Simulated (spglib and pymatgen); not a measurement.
Space group P6₃/mmc (No. 194); a = 7.330 Å, b = 7.330 Å, c = 5.705 Å, α = 90.00°, β = 90.00°, γ = 120.00°

```
atom  site  symmetry       x       y       z
----  ----  --------  ------  ------  ------
Sm      6h       mm2  0.1683  0.3366  0.2500
Lu      2d      -6m2  0.6667  0.3333  0.2500
```

Describe the stacking of atomic layers parallel to (110) and the surface mesh of an ideal cut.

Surface mesh 5.705 Å × 12.696 Å, angle 90.0°, area 72.44 Å². The stacking repeats (up to a lateral shift) every 3.665 Å. Layers (atoms within 0.1 Å grouped), per mesh:

```tsv
layer	height (Å)	atoms	gap to next (Å)
1	0.00	Lu2 Sm2	1.83
2	1.83	Sm4	1.83
```

The structure is the DFT-relaxed one (GGA, GGA+U or r2SCAN) of Materials Project entry mp-1187028. Worked out with spglib and pymatgen to 0.01 Å.
